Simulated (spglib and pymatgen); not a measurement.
```cif
data_Ir16Mg16Tb64
_chemical_formula_sum 'Tb64 Mg16 Ir16'
_space_group_name_H-M_alt 'F-43m'
_space_group_IT_number 216
_space_group_name_Hall 'F -4 2 3'
_cell_length_a 13.74359
_cell_length_b 13.74359
_cell_length_c 13.74359
_cell_angle_alpha 90.000
_cell_angle_beta 90.000
_cell_angle_gamma 90.000
loop_
_atom_site_label
_atom_site_type_symbol
_atom_site_symmetry_multiplicity
_atom_site_Wyckoff_symbol
_atom_site_fract_x
_atom_site_fract_y
_atom_site_fract_z
_atom_site_occupancy
Tb1 Tb 24 f 0.00000 0.00000 0.31225 1
Tb2 Tb 24 g 0.06246 0.25000 0.25000 1
Tb3 Tb 16 e 0.84604 0.84604 0.84604 1
Mg1 Mg 16 e 0.07889 0.07889 0.07889 1
Ir1 Ir 16 e 0.64119 0.64119 0.64119 1
```

Problem. Which lines does a powder of this crystal give with Co Kα radiation (λ = 1.79026 Å)?

Solution. Simulated powder pattern, Co Kα, λ = 1.79026 Å (kinematic, ideal powder, no thermal factors, no anomalous dispersion; the 30 strongest lines at most, above 1 %, up to 2θ = 90°):

```csv
2θ (°),d (Å),I/Imax (%),hkl
12.95,7.935,40,(111)
14.97,6.872,9.3,(200)
24.95,4.144,8.6,(311)
26.08,3.967,2.4,(222)
32.99,3.153,30,(331)
33.87,3.073,4.5,(420)
37.21,2.805,43,(422)
39.56,2.645,100,(511)+(333)
43.24,2.430,39,(440)
45.33,2.323,8.6,(531)
46.01,2.291,6.4,(600)+(442)
50.57,2.096,5.2,(533)
51.19,2.072,2.1,(622)
53.65,1.984,4.1,(444)
55.44,1.924,11,(551)+(711)
56.03,1.906,8.5,(640)
60.04,1.789,13,(553)+(731)
62.80,1.718,3.4,(800)
64.43,1.679,7.7,(733)
64.97,1.667,4.3,(644)+(820)
67.10,1.620,42,(660)+(822)
68.67,1.587,15,(555)+(751)
72.79,1.509,3.5,(911)+(753)
76.82,1.441,2.9,(931)
80.79,1.381,9.8,(933)+(755)
81.28,1.374,2.9,(10 0 0)+(860)
83.24,1.348,9.4,(862)+(10 2 0)
84.71,1.329,17,(951)+(773)
88.61,1.282,2.5,(953)
89.09,1.276,5.7,(10 4 0)+(864)
```

The structure is the DFT-relaxed one (GGA, GGA+U or r2SCAN) of Materials Project entry mp-567351. Analysis: spglib and pymatgen, 0.01 Å.
